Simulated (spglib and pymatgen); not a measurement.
The cell below is in an arbitrary setting: basis, origin, orientation and order of atoms are not standard.

```
CELL_PARAMETERS angstrom
      3.48184     0.69404    -3.33778
      1.83677    -3.39086     5.28303
      6.31331    -3.17025    -4.22977
ATOMIC_POSITIONS crystal
  La 0.33734 0.01056 0.19085
  Ni 0.33734 0.01056 0.53330
  Ni 0.83734 0.51056 0.69085
  Ni 0.33734 0.01056 0.84840
  Ni 0.83734 0.51056 0.19085
  Si 0.33734 0.51056 0.19085
```

Question: Find the space group, the conventional cell and the occupied Wyckoff positions.

Answer: Orthorhombic, point group mmm, Pearson symbol oS12; the primitive cell holds 6 atoms. Sites, in one of the equivalent choices of origin:

Space group Cmmm (No. 65); a = 5.214 Å, b = 8.234 Å, c = 3.950 Å, α = β = γ = 90.00°

```csv
atom,site,symmetry,x,y,z
La,2a,mmm,0.0000,0.0000,0.0000
Si,2c,mmm,0.0000,0.5000,0.5000
Ni,4i,m2m,0.0000,0.3425,0.0000
Ni,4f,..2/m,0.2500,0.2500,0.5000
```

The structure is the DFT-relaxed one (GGA, GGA+U or r2SCAN) of Materials Project entry mp-1071627. (spglib and pymatgen; tolerance 0.01 Å.)
